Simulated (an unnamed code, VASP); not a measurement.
# BAs in two plane-wave programs

Aim: how closely do two programs agree when they are given the same cell, functional and k mesh?

Main program and level: unnamed code; plane waves, with VASP 6.6.1 beside it; zone-centre phonons at LDA.

## 1. The structure

The structure is cubic, space group F-43m (No. 216). Conventional cell: a = 4.743 Å, b = 4.743 Å, c = 4.743 Å, α = 90.00°, β = 90.00°, γ = 90.00°. Nearest to As lie 4 B at 2.05 Å. Nearest to B lie 4 As at 2.05 Å. Farther neighbours are not listed.

## 2. The unnamed code: zone-centre phonons, LDA

The unnamed code runs on its default PAW (the set named soft_2) files.

Second derivatives magnify differences that forces hide, and they need a tight electronic threshold.

Input file input.yaml:

```yaml
crystal:
  lattice:
    - [0.0, 2.3712508312, 2.3712508312]
    - [2.3712508312, 0.0, 2.3712508312]
    - [2.3712508312, 2.3712508312, 0.0]
  atoms:
    - { symbol: As, position: [0.75, 0.75, 0.75] }
    - { symbol: B, position: [0.0, 0.0, 0.0] }
hamiltonian:
  xc: lda
  pseudopotentials: { kind: paw }
kpoints:
  mp_grid: { grid: [12, 12, 12] }
scf:
  occupations: { method: fixed }
phonons:
  method: dfpt
  qpoints: [[0, 0, 0]]
  dielectric: true
  rigid_motions: translations
```

Started as:

```console
$ dft run input.yaml --threads 4 --pin off --max-ram 9216MiB --backend cpu --events-out ev --progress --plain --runs-dir out
```

Numbers of over 12 decimals in the logs are rounded to 6 here.

What it wrote:

```text
Engine: dft, aarch64-unknown-linux-gnu
Pseudopotentials: kind: paw
Pseudopotential: As, paw, valence charge 15, recommended cutoff 420 eV (normal), As.paw
Pseudopotential: B, paw, valence charge 3, recommended cutoff 420 eV (normal), B.paw
Functional definition: SPW92
  exchange = slater_x
  correlation = pw_c
Crystal: 2 atoms, lattice volume = 26.666 Å³
Basis set: ecut = 420 eV, 531 PW (Γ), exchange–correlation on 48×48×48 points (8 copies of the dense FFT grid, shifted against one another)
Bands: 13, of which v1, the nominal top of the filled ones, is band 9 counted from 1 (8 counted from 0)
Symmetry: 24 space group operations
k-points: 280 of 1728 (irreducible under 4 space group operations, time reversal used)
Non-local potential: As, projectors of the file, l = 0: 2, l = 1: 2, l = 2: 3, l = 3: 1
Non-local potential: B, projectors of the file, l = 0: 2, l = 1: 2, l = 2: 1
PAW form: soft (Blöchl's): semilocal exchange-correlation on the pseudo side does not see the compensation charge
PAW frozen core: As, regenerated for the run's functional, and the local potential with it (the file was generated under x = pbe(κ = 0.804, μ = 0.219515), c = pbe(β = 0.066725))
PAW frozen core: B, regenerated for the run's functional, and the local potential with it (the file was generated under x = pbe(κ = 0.804, μ = 0.219515), c = pbe(β = 0.066725))
PAW one-centre angular grid: As, 590 points (default); XC on 64 Gauss nodes
PAW one-centre angular grid: B, 110 points (default); XC on 64 Gauss nodes
Initial density: superposition of atomic densities (neutral atoms: chi_scale 0, normalization atom), corrected by the library's trained network
Initial wavefunctions: pseudopotential atomic-orbital guess
Functional: x = slater, c = lda
SCF iter   1: F=—  HF=-4923.533335 eV  |F-HF|=—  |Δ(HF+E_count)|=         —  Δρ=7.23e-3  dr2=1.39e-2  ethr=1.77e-3  ⟨swp⟩=4.3  Hψ=18359  notcnv=0  defer=416
preconditioner: auto → none  [insulator: Δε(μ)=1.110 eV  Ē_g=12.524 eV  n_scr=8 (ndim 8)  ℏωp=20.3 eV  f_vac=0.000  ε∞_Penn≈3.6]
SCF iter   2: F=—  HF=-4923.528886 eV  |F-HF|=—  |Δ(HF+E_count)|=   4.45e-3  Δρ=2.18e-3  dr2=7.06e-4  ethr=7.70e-5  ⟨swp⟩=2.0  Hψ=6573  notcnv=0  defer=543
SCF iter   3: F=—  HF=-4923.528557 eV  |F-HF|=—  |Δ(HF+E_count)|=   3.28e-4  Δρ=1.06e-3  dr2=1.26e-4  ethr=3.92e-6  ⟨swp⟩=2.0  Hψ=6737  notcnv=0  defer=543
SCF iter   4: F=—  HF=-4923.528533 eV  |F-HF|=—  |Δ(HF+E_count)|=   2.41e-5  Δρ=3.93e-4  dr2=1.57e-5  ethr=6.99e-7  ⟨swp⟩=1.0  Hψ=3640  notcnv=0  defer=132
SCF iter   5: F=—  HF=-4923.528529 eV  |F-HF|=—  |Δ(HF+E_count)|=   4.27e-6  Δρ=6.91e-5  dr2=5.00e-7  ethr=8.74e-8  ⟨swp⟩=2.1  Hψ=5827  notcnv=0
SCF iter   6: F=—  HF=-4923.528529 eV  |F-HF|=—  |Δ(HF+E_count)|=   3.22e-7  Δρ=6.41e-6  dr2=3.81e-9  ethr=2.78e-9  ⟨swp⟩=1.1  Hψ=3730  notcnv=0
SCF iter   7: F=-4923.528529 eV  HF=-4923.528529 eV  |F-HF|=1.64e-11  |Δ(HF+E_count)|=  6.70e-10  Δρ=3.82e-7  dr2=2.70e-11  ethr=1.00e-12  ⟨swp⟩=5.1  Hψ=19934  notcnv=0
SCF 1 converged in 7 iterations: F = -4923.528529 eV  dr2 = 2.70e-11
  greatest PAW one-centre occupation: 0.999 electrons in one spin orbital (limit 2), on the As atom at site 0 (counted from 0), in its partial waves of l = 2
NSCF: frozen V_eff on 1 k-points
DFPT response loops at Γ: preconditioner auto → none (the input reference at scf.mixing.eps_inf says where Resta's filter doesn't serve); β = 0.50; Broyden in place of MSR1
── the response to a field inside a basis, on 12×12×12 k-points: an SCF that follows is theirs, and a resumed run solves both again ──
Bands: 10, of which v1, the nominal top of the filled ones, is band 9 counted from 1 (8 counted from 0)
k-points: 182 of 1728 (irreducible under 6 space group operations, time reversal used)
Initial density: handed on by an earlier stage of this run
Initial wavefunctions: pseudopotential atomic-orbital guess (no wavefunctions were taken with the density)
Eigensolver: Dense (182 Hₖ)
SCF iter   1: F=—  HF=-4923.527929 eV  |F-HF|=—  |Δ(HF+E_count)|=         —  Δρ=1.29e-4  dr2=1.01e-6  ethr=1.00e-1
preconditioner: auto → none  [insulator: Δε(μ)=1.273 eV  Ē_g=9.756 eV  n_scr=8 (ndim 8)  ℏωp=20.3 eV  f_vac=0.000  ε∞_Penn≈5.3]
SCF iter   2: F=—  HF=-4923.527928 eV  |F-HF|=—  |Δ(HF+E_count)|=   1.21e-6  Δρ=7.50e-5  dr2=5.13e-7  ethr=5.63e-9
SCF iter   3: F=—  HF=-4923.527928 eV  |F-HF|=—  |Δ(HF+E_count)|=   8.27e-8  Δρ=2.52e-5  dr2=7.25e-8  ethr=2.85e-9
SCF iter   4: F=-4923.527928 eV  HF=-4923.527928 eV  |F-HF|=1.87e-9  |Δ(HF+E_count)|=   7.27e-9  Δρ=5.28e-6  dr2=4.65e-9  ethr=4.03e-10
SCF 1 converged in 4 iterations: F = -4923.527928 eV  dr2 = 4.65e-9
DFPT response loops at Γ: mixed as the last ones told, above
SCF converged after 7 iterations
Free energy (F): -4923.528529 eV
Harris-Foulkes:  -4923.528529 eV  (|F-HF|=1.64e-11)
Internal energy: -4923.528529 eV  (E = F + TS)
E sigma→0 (E₀):  -4923.528529 eV
Fermi energy:    11.189317 eV
--- Per-component energies (eV) ---
  E_band       = -210.985822
  E_kinetic    = 153.572260
  E_local      = -1683.916505  (includes V_loc(G=0)·N_el)
  E_nonlocal   = -651.929966
  E_hartree    = 934.235857
  E_xc         = -111.430399
  E_vxc        = -118.369354  (∫ρ·V_xc dr)
  E_paw        = -1827.852063  (= ΣΔE_a)
  E_vpaw       = 221.186197  (= ΣTr[D̂ρ^β])
  E_aug_tail   = 0.000009  (compensation charges beyond the density's cutoff)
  E_ewald      = -1738.328787
  E_core_change = 2.121064  (= ΣΔE_core)
  E_smearing   = -0.000000  (= −TS)
  E_closure    = 0.000000  (closes the sum)
  Σ components = -4923.528529   (vs F -4923.528529, Δ=0.00e0)
--- Band table (eV; the first three rows and the last of 280) ---
  k-point 0: bands = [... 5 lower, -4.4005, 11.1893, 11.1893, 11.1893, 14.4706, 14.4706, 14.4706, 16.1149]
  k-point 1: bands = [... 5 lower, -4.2845, 10.1462, 10.9655, 10.9655, 14.6386, 14.7644, 14.7644, 16.7105]
  k-point 2: bands = [... 5 lower, -3.9402, 8.2071, 10.4938, 10.4938, 14.5515, 15.3728, 15.3728, 17.9807]
  k-point 279: bands = [... 5 lower, -0.0023, 3.1673, 5.5599, 5.8619, 16.3965, 17.1646, 17.9466, 18.3764]
--- Phonons (Γ-DFPT): 2 representative perturbations + reference, on 280 of 1728 k-points (Σ response iterations 6) ---
  k mesh reduced under 4 symmetry operations, with k and −k counted as one. Each operation leaves every solved perturbation unchanged. A smaller set is not considered because the run solves the response to a homogeneous field
  ASR residual: 1.884e-4 → 0.000e0 eV/Å²; symmetrization residual: 8.628e-7 eV/Å²
  ASR residual per site (eV/Å²): 1.88e-4 9.01e-5
  Γ frequencies (cm⁻¹): 0.00 0.00 0.00 695.32 695.32 695.32
  ε∞ (high-frequency dielectric tensor):
        9.685979     0.000000     0.000000
        0.000000     9.685979     0.000000
        0.000000     0.000000     9.685979
  ε⁰ (static dielectric tensor: ions relaxed, cell fixed):
        9.795379     0.000000     0.000000
        0.000000     9.795379     0.000000
        0.000000     0.000000     9.795379
  ε⁰ − ε∞ (ionic part):
        0.109400    -0.000000    -0.000000
       -0.000000     0.109400     0.000000
       -0.000000     0.000000     0.109400
  softest optical mode at Γ: 695.32 cm⁻¹; the repairs (sum rule, projections) moved no ω² at Γ by more than (1.55 cm⁻¹)²
  Born effective charges Z* (e; rows j = field, columns β = displacement):
    site 0:
         0.52037   -0.00000   -0.00000
        -0.00000    0.52037    0.00000
         0.00000    0.00000    0.52037
    site 1:
        -0.52037    0.00000    0.00000
         0.00000   -0.52037   -0.00000
        -0.00000   -0.00000   -0.52037
  Z* charge neutrality: 3.309e-4 e pre-enforcement
  solved inside a basis spanned on kpoints, on 12×12×12 k-points, its susceptibility summed on 16×16×16: ε∞ is read to err by 2.8e-2, Z* by 1.6e-2 e (field_mesh: kpoints solves on kpoints); Z* is corrected for what the basis lacks
  optical modes at Γ without the LO–TO term, one row a degenerate level:
      ω (cm⁻¹)  modes    IR ((D/Å)²/amu)
        695.32      3             1.9839
  optical modes at Γ + LO–TO along q̂ = [1.0000, 0.0000, 0.0000]:
      ω (cm⁻¹)  modes    IR ((D/Å)²/amu)
        695.32      2             1.3226
        699.24      1             0.6613
  optical modes at Γ + LO–TO along q̂ = [0.0000, 1.0000, 0.0000]:
      ω (cm⁻¹)  modes    IR ((D/Å)²/amu)
        695.32      2             1.3226
        699.24      1             0.6613
  optical modes at Γ + LO–TO along q̂ = [0.0000, 0.0000, 1.0000]:
      ω (cm⁻¹)  modes    IR ((D/Å)²/amu)
        695.32      2             1.3226
        699.24      1             0.6613
--- Phonons (arbitrary-q DFPT): 1 explicit q-point ---
  q = [0, 0, 0] (of the zone-centre solve; hermiticity 1.03e-7, symmetrization 1.81e-13): -0.00 0.00 0.00 695.32 695.32 695.32
  sum rule: each row above includes the acoustic sum rule's correction from the zone centre's row sums; it moved no ω² by more than (1.51 cm⁻¹)²
```

It took 24 s on 4 threads of Arm Neoverse V1, shared host; peak memory 0.67 GiB.

In the SCF lines HF is the Harris–Foulkes energy and dr2 the Hartree energy of the density residual, in eV; the loop may stop once dr2 is under the threshold and the program's other checks hold. Hψ counts applications of the Hamiltonian.

(Continued in part 2 of 2.)

[Lines on the potential files, build, host, timing and source positions are cut from VASP's logs without a mark.]

[Logs are printed without paths, hosts, clocks, repeated set-up lines and the standing remarks that a program may print on its own settings, such as how far it seeks lower states.]

[Hosts, paths, dates, database ids (printed as entryN), source tags and the programs' standing remarks are cut or masked in the printed files.]
